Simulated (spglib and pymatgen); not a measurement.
K₂CuH₄(Cl₂O)₂ in P4₂/mnm

```cif
data_H8Cl8Cu2K4O4
_chemical_formula_sum 'K4 Cu2 H8 Cl8 O4'
_space_group_name_H-M_alt 'P42/mnm'
_space_group_IT_number 136
_space_group_name_Hall '-P 4n 2n'
_cell_length_a 7.47384
_cell_length_b 7.47384
_cell_length_c 7.91125
_cell_angle_alpha 90.000
_cell_angle_beta 90.000
_cell_angle_gamma 90.000
loop_
_atom_site_label
_atom_site_type_symbol
_atom_site_symmetry_multiplicity
_atom_site_Wyckoff_symbol
_atom_site_fract_x
_atom_site_fract_y
_atom_site_fract_z
_atom_site_occupancy
K1 K 4 d 0.00000 0.50000 0.25000 1
Cu1 Cu 2 a 0.00000 0.00000 0.00000 1
H1 H 8 j 0.92375 0.92375 0.32188 1
Cl1 Cl 4 f 0.21890 0.21890 0.00000 1
Cl2 Cl 4 g 0.21991 0.21991 0.50000 1
O1 O 4 e 0.00000 0.00000 0.24821 1
```

Problem. How many optical modes are there at Γ, of which symmetry, and which show in IR and Raman spectra?

Solution. Point group 4/mmm, 26 atoms in the primitive cell, 78 modes. Γ = 5A1g + 3A2g + 4B1g + 6B2g + 9Eg + 2A1u + 7A2u + 6B1u + B2u + 13Eu. Acoustic: A2u + Eu. IR active: 6A2u + 12Eu. Raman active: 5A1g + 4B1g + 6B2g + 9Eg. Silent: 3A2g + 2A1u + 6B1u + B2u. (Labels as in phonopy's character tables, standard setting.)

The structure is the DFT-relaxed one (GGA, GGA+U or r2SCAN) of Materials Project entry mp-696384. Analysis: spglib and pymatgen, 0.01 Å.
